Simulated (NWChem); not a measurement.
Molecule: C3H7FSi; SMILES F[SiH2]/C=C/C

```xyz
12

C      0.2946     2.9365     0.0699
C     -0.2467     1.5427     0.2003
C      0.3088     0.4292    -0.3074
Si    -0.4805    -1.2340    -0.1056
F      0.4113    -2.1971     0.8468
H      1.2271     2.9581    -0.5030
H      0.4851     3.3734     1.0595
H     -0.4328     3.5935    -0.4258
H     -1.1788     1.4579     0.7639
H      1.2424     0.5313    -0.8655
H     -0.6192    -1.9363    -1.4094
H     -1.8131    -1.0495     0.5289
```
Atoms are numbered in this order, from 1.

All runs: NWChem. Pople sets run with spherical d functions. Geometry: optimised at B3LYP/6-31G* (spherical d). GIAO values for the isolated, static molecule; σ is the absolute isotropic shielding.

```json
[
 {"level": "PBE/6-31G*", "basis functions": "88", "σ C1 (ppm)": "166.4", "σ C2 (ppm)": "45.6", "σ C3 (ppm)": "71.9", "σ H6 (rotor mean) (ppm)": "30.17", "σ H9 (ppm)": "25.35", "σ H10 (ppm)": "26.02", "σ H11 (ppm)": "26.29"},
 {"level": "PBE/6-311G**", "basis functions": "140", "σ C1 (ppm)": "…", "σ C2 (ppm)": "…", "σ C3 (ppm)": "…", "σ H6 (rotor mean) (ppm)": "29.71", "σ H9 (ppm)": "24.83", "σ H10 (ppm)": "25.40", "σ H11 (ppm)": "26.07"},
 {"level": "PBE/def2-SVP", "basis functions": "109", "σ C1 (ppm)": "166.5", "σ C2 (ppm)": "40.2", "σ C3 (ppm)": "67.3", "σ H6 (rotor mean) (ppm)": "29.56", "σ H9 (ppm)": "24.87", "σ H10 (ppm)": "25.33", "σ H11 (ppm)": "25.90"},
 {"level": "PBE/IGLO-II", "basis functions": "165", "σ C1 (ppm)": "156.6", "σ C2 (ppm)": "22.7", "σ C3 (ppm)": "50.9", "σ H6 (rotor mean) (ppm)": "29.75", "σ H9 (ppm)": "24.95", "σ H10 (ppm)": "25.40", "σ H11 (ppm)": "25.86"}
]
```

What belongs in the gaps?


- PBE/6-311G**, σ C1 (ppm): 158.0
- PBE/6-311G**, σ C2 (ppm): 25.7
- PBE/6-311G**, σ C3 (ppm): 54.6
